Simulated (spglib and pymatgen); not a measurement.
Simulated powder pattern, Co Kα, λ = 1.79026 Å (kinematic, ideal powder, no thermal factors, no anomalous dispersion; the 14 strongest lines at most, above 1 %, up to 2θ = 90°):

```json
[
 {"2θ (°)": "17.32", "I/Imax (%)": "13"},
 {"2θ (°)": "27.21", "I/Imax (%)": "33"},
 {"2θ (°)": "29.35", "I/Imax (%)": "22"},
 {"2θ (°)": "35.05", "I/Imax (%)": "100"},
 {"2θ (°)": "42.63", "I/Imax (%)": "12"},
 {"2θ (°)": "43.08", "I/Imax (%)": "23"},
 {"2θ (°)": "44.15", "I/Imax (%)": "24"},
 {"2θ (°)": "48.09", "I/Imax (%)": "54"},
 {"2θ (°)": "52.64", "I/Imax (%)": "18"},
 {"2θ (°)": "53.32", "I/Imax (%)": "14"},
 {"2θ (°)": "60.88", "I/Imax (%)": "20"},
 {"2θ (°)": "67.33", "I/Imax (%)": "29"},
 {"2θ (°)": "75.30", "I/Imax (%)": "16"},
 {"2θ (°)": "81.10", "I/Imax (%)": "20"}
]
```

Question: To which candidate does the pattern belong?
A) Tb3(Al3Os)4, P6₃/mmc (No. 194), a = b = 8.7876 Å, c = 9.5271 Å, α = β = 90.00°, γ = 120.00°
B) TbAlFe, Amm2 (No. 38), a = 8.5920 Å, b = 5.4197 Å, c = 9.4244 Å, α = β = γ = 90.00°
C) TbHoAl4, F-43m (No. 216), a = b = c = 7.8274 Å, α = β = γ = 90.00°

Answer: A, Tb3(Al3Os)4, P6₃/mmc (No. 194), a = b = 8.7876 Å, c = 9.5271 Å, α = β = 90.00°, γ = 120.00°

Other candidates: TbHoAl4, DFT-relaxed, Materials Project mp-1217470; TbAlFe, DFT-relaxed, Materials Project mp-1217598.

Coordinates from mp-1208548 of the Materials Project (computed, not measured). By spglib and pymatgen, symprec 0.01 Å.
